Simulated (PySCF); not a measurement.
dichlorodifluoromethane (CCl2F2), singlet, at a GFN2-xTB geometry; PySCF with TPSS/STO-3G.

Input for PySCF:
```python
from pyscf import gto, scf, dft

mol = gto.M(
    atom='''
F    -0.075682   -1.184419   -1.007931
C    -0.027726   -0.338881    0.017943
F    -0.108659   -1.068669    1.127227
Cl   -1.405229    0.774041   -0.063665
Cl    1.512607    0.538375   -0.005824
''',
    basis='sto-3g',
    charge=0,
    spin=0,
    verbose=4,
)

mf = dft.RKS(mol)
mf.xc = 'tpss'
mf.init_guess = 'sap'
mf.kernel()
```

### Question
Write the output that PySCF gives for this input, abridged.

### Answer

```
PySCF version 2.14.0

[INPUT] verbose = 4
[INPUT] num. atoms = 5
[INPUT] num. electrons = 58
[INPUT] charge = 0
[INPUT] spin (= nelec alpha-beta = 2S) = 0
[INPUT] symmetry False subgroup None
[INPUT] Mole.unit = angstrom
[INPUT] Symbol           X                Y                Z      unit          X                Y                Z       unit  Magmom
[INPUT]  1 F     -0.075682000000  -1.184419000000  -1.007931000000 AA   -0.143018252559  -2.238227526731  -1.904713542459 Bohr   0.0
[INPUT]  2 C     -0.027726000000  -0.338881000000   0.017943000000 AA   -0.052394546530  -0.640392278819   0.033907355853 Bohr   0.0
[INPUT]  3 F     -0.108659000000  -1.068669000000   1.127227000000 AA   -0.205335750969  -2.019491727813   2.130150310215 Bohr   0.0
[INPUT]  4 Cl    -1.405229000000   0.774041000000  -0.063665000000 AA   -2.655497952296   1.462725499184  -0.120309413720 Bohr   0.0
[INPUT]  5 Cl     1.512607000000   0.538375000000  -0.005824000000 AA    2.858412964100   1.017381302313  -0.011005764949 Bohr   0.0

nuclear repulsion = 303.208338907917
number of shells = 19
number of NR pGTOs = 99
number of NR cGTOs = 33
basis = sto-3g
ecp = {}

******** <class 'pyscf.dft.rks.RKS'> ********
method = RKS
initial guess = sap
damping factor = 0
level_shift factor = 0
DIIS = <class 'pyscf.scf.diis.CDIIS'>
diis_start_cycle = 1
diis_space = 8
diis_damp = 0
SCF conv_tol = 1e-09
SCF conv_tol_grad = None
SCF max_cycles = 50
direct_scf = True
direct_scf_tol = 1e-13
XC library pyscf.dft.libxc version 7.1.2
    S. Lehtola, C. Steigemann, M. J. T. Oliveira, and M. A. L. Marques,  SoftwareX 7, 1–5 (2018)
XC functionals = tpss
    J. Tao, J. P. Perdew, V. N. Staroverov, and G. E. Scuseria,  Phys. Rev. Lett. 91, 146401 (2003)
    J. P. Perdew, J. Tao, V. N. Staroverov, and G. E. Scuseria,  J. Chem. Phys. 120, 6898 (2004)
    J. Tao, J. P. Perdew, V. N. Staroverov, and G. E. Scuseria,  Phys. Rev. Lett. 91, 146401 (2003)
    J. P. Perdew, J. Tao, V. N. Staroverov, and G. E. Scuseria,  J. Chem. Phys. 120, 6898 (2004)
radial grids:
    Treutler-Ahlrichs [JCP 102, 346 (1995); DOI:10.1063/1.469408] (M4) radial grids

becke partition: Becke, JCP 88, 2547 (1988); DOI:10.1063/1.454033
pruning grids: <function nwchem_prune>
grids dens level: 3
symmetrized grids: False
atomic radii adjust function: <function treutler_atomic_radii_adjust>
small_rho_cutoff = 0
Set gradient conv threshold to 3.16228e-05
Initial guess from superposition of atomic potentials (doi:10.1021/acs.jctc.8b01089)
This is the Gaussian fit version as described in doi:10.1063/5.0004046.
Found SAP basis sapgrasplarge
  HOMO = -0.386930237329383  LUMO = -0.225723408003553  gap/eV = 4.38666
tot grids = 80408
init E= -1144.30995869919
  HOMO = -0.0258685107379381  LUMO = 0.33568339363224  gap/eV = 9.83833
cycle= 1 E= -1144.25009150028  delta_E= 0.0599  |g|= 1.22  |ddm|= 3.81
  HOMO = -0.188792675207988  LUMO = -0.0797757132715814  gap/eV = 2.96650
cycle= 2 E= -1143.40145131617  delta_E= 0.849  |g|= 2.02  |ddm|= 4.77
  HOMO = -0.201372893196212  LUMO = 0.0584902690280852  gap/eV = 7.07124
cycle= 3 E= -1144.86462947711  delta_E= -1.46  |g|= 0.0911  |ddm|= 3.26
  HOMO = -0.20888757185075  LUMO = 0.053493586180069  gap/eV = 7.13975
cycle= 4 E= -1144.86412019751  delta_E= 0.000509  |g|= 0.0875  |ddm|= 0.365
  HOMO = -0.216845913719729  LUMO = 0.0503592464093081  gap/eV = 7.27102
cycle= 5 E= -1144.86778216283  delta_E= -0.00366  |g|= 0.00414  |ddm|=  0.2
  HOMO = -0.216604544192329  LUMO = 0.0507009080616882  gap/eV = 7.27375
cycle= 6 E= -1144.86778758076  delta_E= -5.42e-06  |g|= 0.000743  |ddm|= 0.006
  HOMO = -0.216620416849323  LUMO = 0.0507646441732441  gap/eV = 7.27592
cycle= 7 E= -1144.86778774979  delta_E= -1.69e-07  |g|= 9.66e-05  |ddm|= 0.000839
  HOMO = -0.216621705283472  LUMO = 0.0507759986559546  gap/eV = 7.27626
cycle= 8 E= -1144.86778775318  delta_E= -3.39e-09  |g|= 2.85e-06  |ddm|= 0.000166
  HOMO = -0.216621818499685  LUMO = 0.0507755772891166  gap/eV = 7.27625
cycle= 9 E= -1144.86778775318  delta_E= -2.73e-12  |g|= 1.68e-06  |ddm|= 6.79e-06
  HOMO = -0.216621839253651  LUMO = 0.0507754894062785  gap/eV = 7.27625
Extra cycle  E= -1144.86778775318  delta_E= 2.73e-12  |g|= 2.76e-06  |ddm|= 7.37e-06
converged SCF energy = -1144.86778775318
```
